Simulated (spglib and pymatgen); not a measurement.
Given:

```
Sr7Nb6O21
1.0
    2.85888     1.65058    16.27611
   -2.85888     1.65058    16.27611
    0.00000    -3.30115    16.27611
Sr Nb O
7 6 21
Direct
  0.15270   0.15270   0.15270
  0.84730   0.84730   0.84730
  0.23230   0.23230   0.23230
  0.76770   0.76770   0.76770
  0.61603   0.61603   0.61603
  0.38397   0.38397   0.38397
  0.00000   0.00000   0.00000
  0.07290   0.07290   0.07290
  0.92710   0.92710   0.92710
  0.54283   0.54283   0.54283
  0.45717   0.45717   0.45717
  0.69057   0.69057   0.69057
  0.30943   0.30943   0.30943
  0.78110   0.69180   0.24590
  0.21890   0.30820   0.75410
  0.24590   0.78110   0.69180
  0.75410   0.21890   0.30820
  0.69180   0.24590   0.78110
  0.30820   0.75410   0.21890
  0.42480   0.85980   0.29350
  0.57520   0.14020   0.70650
  0.29350   0.42480   0.85980
  0.70650   0.57520   0.14020
  0.85980   0.29350   0.42480
  0.14020   0.70650   0.57520
  0.90920   0.85790   0.37450
  0.09080   0.14210   0.62550
  0.37450   0.90920   0.85790
  0.62550   0.09080   0.14210
  0.85790   0.37450   0.90920
  0.14210   0.62550   0.09080
  0.00000   0.50000   0.50000
  0.50000   0.00000   0.50000
  0.50000   0.50000   0.00000
```

Problem. What is the symmetry of this crystal? Give space group, standard cell and sites.

Solution. Trigonal, point group -3, Pearson symbol hR34; the primitive cell holds 34 atoms. Sites, in one of the equivalent choices of origin:

Space group R-3, hexagonal axes (No. 148); a = b = 5.7178 Å, c = 48.8283 Å, α = β = 90.00°, γ = 120.00°

```
atom  site  symmetry       x       y       z
----  ----  --------  ------  ------  ------
Sr      6c        3.  0.0000  0.0000  0.1527
Sr      6c        3.  0.0000  0.0000  0.2323
Sr      6c        3.  0.0000  0.0000  0.3840
Sr      3a       -3.  0.0000  0.0000  0.0000
Nb      6c        3.  0.0000  0.0000  0.0729
Nb      6c        3.  0.0000  0.0000  0.4572
Nb      6c        3.  0.0000  0.0000  0.3094
O      18f         1  0.2145  0.3396  0.0937
O      18f         1  0.4346  0.0004  0.1406
O      18f         1  0.3273  0.1380  0.0472
O       9e        -1  0.0000  0.5000  0.0000
```

Structure: Materials Project mp-541049, relaxed with DFT. (spglib and pymatgen; tolerance 0.01 Å.)
